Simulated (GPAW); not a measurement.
# Work function of 1T-CdClBr monolayer at several levels, part 2 of 2

Aim: the work function of both faces of 1T-CdClBr monolayer, and its spread over functionals and bases. Where a layer proves gapped, the work function hangs on where the smearing puts the Fermi level, and the band edges take its place.

GPAW 26.7.0; GPAW, PAW setups; layer in a repeated cell with vacuum, relaxation of atoms and in-plane cell (the session's first sound run).

So far, upper work function (eV): step 3 (the slab's potential, PBE, GPAW) 5.53; step 5 (GPAW, PAW setups) 5.65; step 6 (revPBE) 5.43; step 7 (LDA) 5.80; step 8 (RPBE) 5.43.

**9. Real-space grid: mode = "fd" (continued)**

Level of this step: GPAW, PAW setups; slab in vacuum (GPAW).

Table of electrostatic potential energy of an electron (without an applied field's), less the Fermi level, planar mean by z:

| z (Å) | electrostatic potential energy of an electron (without an applied field's), less the Fermi level, planar mean (eV) |
| --- | --- |
| 0.0 | 5.26 |
| 0.5 | 5.17 |
| 1.0 | 5.17 |
| 1.5 | 5.17 |
| 2.0 | 5.17 |
| 2.5 | 5.17 |
| 3.0 | 5.17 |
| 3.5 | 5.17 |
| 4.0 | 5.17 |
| 4.5 | 5.16 |
| 5.0 | 5.10 |
| 5.5 | 4.82 |
| 6.0 | 3.44 |
| 6.5 | -2.49 |
| 7.0 | -10.9 |
| 7.5 | -4.56 |
| 8.0 | -3.77 |
| 8.5 | -10.8 |
| 9.0 | -6.70 |
| 9.5 | -4.14 |
| 10.0 | -11.0 |
| 10.5 | -0.838 |
| 11.0 | 4.15 |
| 11.5 | 5.13 |
| 12.0 | 5.31 |
| 12.5 | 5.34 |
| 13.0 | 5.35 |
| 13.5 | 5.35 |
| 14.0 | 5.35 |
| 14.5 | 5.35 |
| 15.0 | 5.35 |
| 15.5 | 5.35 |
| 16.0 | 5.35 |
| 16.5 | 5.35 |

The highest filled level lies 2.14 eV under the Fermi level, so the ionisation energy from the upper face is 5.351 + 2.14 = 7.495 eV, against 7.495 eV in the base run.

**10. Atomic orbitals: mode = "lcao"**

Atom-centred orbitals end a few angstrom from the surface, which tests how much the density's tail matters.

run.py

```python
import json
import numpy as np
from ase import Atoms
from gpaw import GPAW

slab = Atoms(
    ['Br', 'Cd', 'Cl'],
    positions=[
        [1.99030, 1.14910, 7.00000],
        [0.00000, 0.00000, 8.59784],
        [-0.00000, 2.29820, 10.00106]],
    cell=[[3.9806, -0.0, 0.0], [-1.9903, 3.4473, 0.0], [0.0, 0.0, 17.0011]],
    pbc=[True, True, False])

slab.calc = GPAW(mode='lcao', basis='dzp', h=0.18, xc='PBE', kpts={'size': (9, 9, 1), 'gamma': True},
                 occupations={'name': 'fermi-dirac', 'width': 0.05}, nbands='120%',
                 convergence={'density': 1e-05}, maxiter=200,
                 poissonsolver={'dipolelayer': 'xy'},
                 symmetry={'tolerance': 1e-3}, txt='slab.txt')
result = {}
energy = slab.get_potential_energy()
fermi = slab.calc.get_fermi_level()
v = slab.calc.get_electrostatic_potential().mean((0, 1)) - fermi
n = slab.calc.get_pseudo_density().mean((0, 1))
L = slab.cell[2, 2]
z = np.arange(len(v)) * L / len(v)
low, high = slab.positions[:, 2].min(), slab.positions[:, 2].max()
below, above = np.interp([low - 4.8, high + 4.8], z, v)
slopes = [np.interp(x, z, np.gradient(v, z)) for x in (low - 4.8, high + 4.8)]
eps = np.array([[slab.calc.get_eigenvalues(k, s) for k in range(len(slab.calc.get_ibz_k_points()))]
                for s in range(slab.calc.get_number_of_spins())]) - fermi
top, bottom = eps[eps < 0].max(), eps[eps > 0].min()
dipole = slab.get_dipole_moment()[2]
print(f'energy {energy:.4f} eV, Fermi level {fermi:.4f} eV, dipole {dipole:.5f} e A')
print(f'potential 4.8 A off the faces, from the Fermi level: lower {below:.4f} eV, upper {above:.4f} eV')
print(f'slope of the potential there: lower {slopes[0]:.5f}, upper {slopes[1]:.5f} eV/A')
print(f'nearest levels on the mesh: {top:.4f} and {bottom:.4f} eV')
print('magnetic moment', round(slab.get_magnetic_moment(), 3))
result.update(energy=energy, fermi=fermi, dipole=dipole, below=below, above=above, slopes=slopes, edges=[top, bottom],
              z=z.tolist(), v=v.tolist(), n=n.tolist(), positions=slab.positions.tolist(),
              forces=slab.get_forces(apply_constraint=False).tolist(), moments=slab.get_magnetic_moments().tolist())
json.dump(result, open('result.json', 'w'))
```

On the command line:

```console
OMP_NUM_THREADS=1 OPENBLAS_NUM_THREADS=1 python run.py
```

Output:

```text
energy -6.3742 eV, Fermi level -4.8950 eV, dipole -0.02174 e A
potential 4.8 A off the faces, from the Fermi level: lower 4.7516 eV, upper 5.0384 eV
slope of the potential there: lower 0.00000, upper 0.00000 eV/A
nearest levels on the mesh: -2.5259 and 0.9595 eV
magnetic moment 0.0
```

Elapsed: 19 s, on 1 thread of Arm Neoverse V2, shared host; peak memory 0.27 GiB.

Numbers from this step:

```yaml
dipole_along_the_normal: -0.02174 e·Å
levels_nearest_the_fermi_level_on_the_mesh: -2.526, 0.9595 eV from the Fermi level
upper_work_function: 5.038 eV
lower_work_function: 4.752 eV
upper_ionisation_energy: 7.564 eV
```

The highest filled level lies 2.53 eV under the Fermi level, so the ionisation energy from the upper face is 5.038 + 2.53 = 7.564 eV, against 7.495 eV in the base run.

**11. Cost and result by level**

Times are for 1 thread of Arm Neoverse V2, shared host. Results by setting:

| no. | run | upper ionisation energy (eV) | time | memory (GiB) |
| --- | --- | --- | --- | --- |
| 1 | pw | 7.495 | 14 s | 0.2 |
| 2 | vdW DF2 | 7.830 | 21 s | 0.36 |
| 3 | optPBE vdW | 7.698 | 21 s | 0.36 |
| 4 | revPBE | 7.419 | 15 s | 0.2 |
| 5 | LDA | 7.690 | 13 s | 0.19 |
| 6 | RPBE | 7.429 | 15 s | 0.2 |
| 7 | fd | 7.495 | 55 s | 0.44 |
| 8 | lcao | 7.564 | 19 s | 0.27 |

**12. Side by side**

Results and costs are gathered.

This step: comparison of work functions, dipole and cost (GPAW 26.7.0).

Ladder, by row:

| step | code | work function, upper (eV) | work function, lower (eV) | dipole (e Å) | wall time (s) | peak memory (GiB) | threads |
| --- | --- | --- | --- | --- | --- | --- | --- |
| pw | GPAW | 5.53 | 5.349 | -0.0137 | 14.15 | 0.2 | 1 |
| vdW-DF2 | GPAW | 5.755 | 5.562 | -0.01468 | 21.1 | 0.36 | 1 |
| optPBE-vdW | GPAW | 5.647 | 5.478 | -0.01293 | 21.14 | 0.36 | 1 |
| revPBE | GPAW | 5.428 | 5.254 | -0.01325 | 14.51 | 0.2 | 1 |
| LDA | GPAW | 5.8 | 5.617 | -0.01387 | 13.38 | 0.19 | 1 |
| RPBE | GPAW | 5.433 | 5.259 | -0.01324 | 14.9 | 0.2 | 1 |
| fd | GPAW | 5.351 | 5.172 | -0.0136 | 55.4 | 0.44 | 1 |
| lcao | GPAW | 5.038 | 4.752 | -0.02174 | 19.19 | 0.27 | 1 |

**13. Results**

| Quantity | Value |
| --- | --- |
| work function, upper and lower face (Fermi level placed in the gap by the smearing) | 5.530 and 5.349 eV |
| ionisation energy from the upper face (highest filled level on the mesh) | 7.50 eV |
| electron affinity from the upper face (lowest empty Kohn-Sham level on the mesh) | 4.19 eV |
| dipole along the normal | -0.0137 e Å |

With plane waves and PBE the ionisation energy from the upper face is 7.50 eV and the Kohn-Sham electron affinity 4.19 eV. The two faces differ by 0.18 eV, the step that the slab's dipole makes (e p/(ε0 A) gives 0.18 eV), so the dipole layer is needed. The levels nearest the Fermi level on the mesh lie 3.30 eV apart, so the slab is gapped there: the smearing puts the Fermi level inside the gap, and from either face the ionisation energy is the work function plus 2.0 eV. Both are Kohn-Sham levels on the mesh, and semilocal gaps are too small, so the affinity tends to come out too large and the ionisation energy too small. Work functions of a gapped slab move with the place of the Fermi level in the gap; over the runs without a planted fault the highest filled level on the mesh lies 7.42 (revPBE) to 7.83 eV (vdW-DF2) under the upper vacuum level. The relaxation of atoms and cell ran in a fully periodic cell without the dipole layer, so the atoms of this polar layer felt a small spurious field. The layer's cell and atoms come from the relaxation; spin-orbit coupling and temperature are left out.

[Logs are printed without paths, hosts, clocks, repeated set-up lines and the standing remarks that a program may print on its own settings, such as how far it seeks lower states.]

[Hosts, paths, dates, database ids (printed as entryN), source tags and the programs' standing remarks are cut or masked in the printed files.]
